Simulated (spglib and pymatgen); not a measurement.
The cell below is in an arbitrary setting: basis, origin, orientation and order of atoms are not standard.

```yaml
crystal:
  lattice:
    - [2.31774, 1.27177, 4.83648]
    - [0.68732, -3.89759, 3.83630]
    - [6.00081, 1.04791, -0.01047]
  atoms:
    - { symbol: Li, position: [0.83683, 0.41684, 0.27833] }
    - { symbol: Li, position: [0.22394, 0.74991, 0.27833] }
    - { symbol: Li, position: [0.69198, 0.15580, 0.54925] }
    - { symbol: Li, position: [0.79006, 0.30032, 0.87550] }
    - { symbol: Li, position: [0.40567, 0.99251, 0.95208] }
    - { symbol: Li, position: [0.35891, 0.87598, 0.54925] }
    - { symbol: Li, position: [0.97180, 0.54291, 0.54925] }
    - { symbol: Li, position: [0.50376, 0.13702, 0.27833] }
    - { symbol: O, position: [0.60405, 0.74330, 0.16579] }
    - { symbol: O, position: [0.59169, 0.54952, 0.66179] }
    - { symbol: O, position: [0.94276, 0.04334, 0.16579] }
    - { symbol: O, position: [0.95294, 0.88823, 0.66179] }
    - { symbol: O, position: [0.25298, 0.24948, 0.66179] }
    - { symbol: O, position: [0.24280, 0.40459, 0.16579] }
    - { symbol: Pb, position: [0.09787, 0.64641, 0.91379] }
```

Task: Reduce this cell to its standard setting and name the space group.

Result: Trigonal, point group -3, Pearson symbol hR15; the primitive cell holds 15 atoms. Sites, in one of the equivalent choices of origin:

Space group R-3, hexagonal axes (No. 148); a = 5.512 Å, b = 5.512 Å, c = 15.583 Å, α = 90.00°, β = 90.00°, γ = 120.00°

```json
[
 {"atom": "Li", "site": "6c", "symmetry": "3.", "x": "0.0000", "y": "0.0000", "z": "0.3461"},
 {"atom": "Li", "site": "18f", "symmetry": "1", "x": "0.0177", "y": "0.3153", "z": "0.2118"},
 {"atom": "Pb", "site": "3a", "symmetry": "-3.", "x": "0.0000", "y": "0.0000", "z": "0.0000"},
 {"atom": "O", "site": "18f", "symmetry": "1", "x": "0.0129", "y": "0.3258", "z": "0.0840"}
]
```

Structure: Materials Project mp-22538, relaxed with DFT. Worked out with spglib and pymatgen to 0.01 Å.
